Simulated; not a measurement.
Input (SVWN5/def2-TZVPD):

Input for the program:
```yaml
crystal:
  periodic: [false, false, false]
  atoms:
    - {symbol: Si, position_ang: [-0.00000000, -0.00000000, -1.15618668]}
    - {symbol: Si, position_ang: [0.00000000, 0.00000000, 0.97977660]}
    - {symbol: H, position_ang: [0.00000000, 0.00000000, 2.46974113]}
basis:
  gaussian:
    orbitals: def2-TZVPD
hamiltonian:
  xc: {name: SVWN5}
magnetization: {spin_polarized: true, initial_magnetization: 1}
output: {forces: true}
```

Output:

```
Functional definition: SVWN5
integrals: 0.02 GiB planned
601 factors; their error is unknown
mean field: 0.25 GiB planned
mean field evaluation 1: about -15704.1893 eV, gradient 1.2e1 eV
mean field evaluation 2: about -15704.0087 eV, gradient 1.3e1 eV
mean field evaluation 4: about -15705.0971 eV, gradient 5.4e0 eV
mean field evaluation 8: about -15705.3626 eV, gradient 8.4e-1 eV
mean field evaluation 16: about -15705.3661 eV, gradient 1.4e-3 eV
mean field evaluation 32: about -15703.6505 eV, gradient 9.7e-5 eV
mean field -15705.36607605 eV, -577.1615578152 hartree, gradient 2.4e-5 eV, S^2 0.752268; 4 other end points of the search recorded, 0 dependent functions left out
the calculation of the forces begins
reference -15705.36610468 eV, -577.1615588675 hartree; 15, 14 occupied and 80, 81 virtual orbitals, 601 factors
Total energy: -15705.36610468 eV, -577.1615588675 hartree
Atom 0 at    -0.000000    -0.000000    -1.156187 Å, force     0.000000     0.000000     0.012188 eV/Å
Atom 1 at     0.000000     0.000000     0.979777 Å, force    -0.000000    -0.000000    -0.309116 eV/Å
Atom 2 at     0.000000     0.000000     2.469741 Å, force     0.000000     0.000000     0.296928 eV/Å
Dipole moment:    -0.000000     0.000000     0.183524 e Å
```

It need not be the lowest isomer of its formula.
